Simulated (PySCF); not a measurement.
Gas-phase reaction: 2 SiH₂F + F₂ + 2 SiF₂ = 4 SiHF₂

Energies from PySCF (xtb for GFN2), thermal terms from the rigid-rotor harmonic-oscillator model, ideal gas at 1 bar. † marks an energy on the PBE0/def2-TZVP geometry and frequencies; other levels use their own. MP2 freezes the core. 6-31G* has spherical d functions here. Open shells (unrestricted): SiH₂F (multiplicity 2), SiHF₂ (multiplicity 2); the rest are closed-shell singlets. GFN2 has no spin-polarisation term. SiH₂F, SiHF₂: computed as isolated molecules; such fragments, hydroxides, amides, oligomers or adducts are transient or little studied in the gas. MP2 isn't extrapolated to the basis-set limit; its ΔH°(298 K) is -717.7 kJ in def2-SVP and -781.2 kJ in def2-TZVPP. The harmonic model lacks anharmonicity and excited electronic states, which grow with temperature; levels with a mode under 35 cm⁻¹ are left out.

ΔH° and ΔS° at 298 K: BLYP/def2-TZVP† -664 kJ, -127 J/K; GFN2-xTB -586 kJ, -119 J/K; HF/6-31G* -806 kJ, -129 J/K; HF/def2-TZVP† -869 kJ, -127 J/K; MP2/def2-SVP† -718 kJ, -127 J/K; MP2/def2-TZVPP† -781 kJ, -127 J/K.

Task: With the heat capacities included, give log10 K (1 bar) at 600, 800, 1200, 1600, 1800 K from BLYP/def2-TZVP†, GFN2-xTB, HF/6-31G*, HF/def2-TZVP†, MP2/def2-SVP†, MP2/def2-TZVPP†.

Result: 
| T (K) | BLYP/def2-TZVP† | GFN2-xTB | HF/6-31G* | HF/def2-TZVP† | MP2/def2-SVP† | MP2/def2-TZVPP† |
|---|---|---|---|---|---|---|
| 600 | 51.2 | 44.9 | 63.4 | 69.0 | 55.8 | 61.4 |
| 800 | 36.8 | 32.2 | 45.9 | 50.1 | 40.2 | 44.4 |
| 1200 | 22.4 | 19.5 | 28.4 | 31.3 | 24.7 | 27.5 |
| 1600 | 15.3 | 13.2 | 19.7 | 21.9 | 17.0 | 19.1 |
| 1800 | 12.9 | 11.1 | 16.9 | 18.8 | 14.4 | 16.3 |
